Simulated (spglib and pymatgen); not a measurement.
Space group P2₁/c (No. 14); a = 5.564 Å, b = 5.781 Å, c = 9.649 Å, α = γ = 90.00°, β = 124.58°

```tsv
atom	site	symmetry	x	y	z
Li	2b	-1	0.5000	0.5000	0.5000
La	4e	1	0.2650	0.0525	0.2531
Re	2c	-1	0.0000	0.0000	0.5000
O	4e	1	0.2391	0.7816	0.0496
O	4e	1	0.3339	0.3057	0.0445
O	4e	1	0.1534	0.4745	0.2413
```

Question: Which lines does a powder of this crystal give with Cu Kα radiation (λ = 1.54184 Å)?

Answer: Simulated powder pattern, Cu Kα, λ = 1.54184 Å (kinematic, ideal powder, no thermal factors, no anomalous dispersion; the 30 strongest lines at most, above 1 %, up to 2θ = 90°):

```json
[
 {"2θ (°)": "18.98", "d (Å)": "4.675", "I/Imax (%)": "76", "hkl": "(011)"},
 {"2θ (°)": "19.38", "d (Å)": "4.581", "I/Imax (%)": "25", "hkl": "(100)"},
 {"2θ (°)": "19.58", "d (Å)": "4.534", "I/Imax (%)": "39", "hkl": "(-1 0 2)"},
 {"2θ (°)": "24.80", "d (Å)": "3.590", "I/Imax (%)": "8.0", "hkl": "(110)"},
 {"2θ (°)": "30.94", "d (Å)": "2.891", "I/Imax (%)": "45", "hkl": "(020)"},
 {"2θ (°)": "31.58", "d (Å)": "2.833", "I/Imax (%)": "100", "hkl": "(111)"},
 {"2θ (°)": "31.84", "d (Å)": "2.811", "I/Imax (%)": "99", "hkl": "(-1 1 3)"},
 {"2θ (°)": "32.18", "d (Å)": "2.782", "I/Imax (%)": "49", "hkl": "(-2 0 2)"},
 {"2θ (°)": "32.97", "d (Å)": "2.716", "I/Imax (%)": "11", "hkl": "(021)"},
 {"2θ (°)": "36.76", "d (Å)": "2.445", "I/Imax (%)": "14", "hkl": "(120)"},
 {"2θ (°)": "36.88", "d (Å)": "2.437", "I/Imax (%)": "9.9", "hkl": "(-1 2 2)"},
 {"2θ (°)": "37.35", "d (Å)": "2.408", "I/Imax (%)": "10", "hkl": "(013)"},
 {"2θ (°)": "37.52", "d (Å)": "2.397", "I/Imax (%)": "24", "hkl": "(-2 1 1)"},
 {"2θ (°)": "37.78", "d (Å)": "2.381", "I/Imax (%)": "11", "hkl": "(-1 0 4)"},
 {"2θ (°)": "45.24", "d (Å)": "2.004", "I/Imax (%)": "46", "hkl": "(-2 2 2)"},
 {"2θ (°)": "45.68", "d (Å)": "1.986", "I/Imax (%)": "28", "hkl": "(004)"},
 {"2θ (°)": "49.34", "d (Å)": "1.847", "I/Imax (%)": "8.9", "hkl": "(122)"},
 {"2θ (°)": "51.44", "d (Å)": "1.776", "I/Imax (%)": "9.0", "hkl": "(130)"},
 {"2θ (°)": "51.53", "d (Å)": "1.774", "I/Imax (%)": "7.9", "hkl": "(-1 3 2)"},
 {"2θ (°)": "55.43", "d (Å)": "1.658", "I/Imax (%)": "14", "hkl": "(131)"},
 {"2θ (°)": "55.60", "d (Å)": "1.653", "I/Imax (%)": "13", "hkl": "(-1 3 3)"},
 {"2θ (°)": "56.19", "d (Å)": "1.637", "I/Imax (%)": "20", "hkl": "(024)"},
 {"2θ (°)": "56.65", "d (Å)": "1.625", "I/Imax (%)": "11", "hkl": "(202)"},
 {"2θ (°)": "56.84", "d (Å)": "1.620", "I/Imax (%)": "23", "hkl": "(-3 1 1)"},
 {"2θ (°)": "57.29", "d (Å)": "1.608", "I/Imax (%)": "12", "hkl": "(-2 0 6)"},
 {"2θ (°)": "57.32", "d (Å)": "1.607", "I/Imax (%)": "22", "hkl": "(-3 1 5)"},
 {"2θ (°)": "65.95", "d (Å)": "1.416", "I/Imax (%)": "13", "hkl": "(222)"},
 {"2θ (°)": "66.54", "d (Å)": "1.405", "I/Imax (%)": "13", "hkl": "(-2 2 6)"},
 {"2θ (°)": "75.43", "d (Å)": "1.260", "I/Imax (%)": "8.9", "hkl": "(115)"},
 {"2θ (°)": "75.85", "d (Å)": "1.254", "I/Imax (%)": "9.0", "hkl": "(-1 1 7)"}
]
```

Coordinates from mp-1190023 of the Materials Project (computed, not measured). By spglib and pymatgen, symprec 0.01 Å.
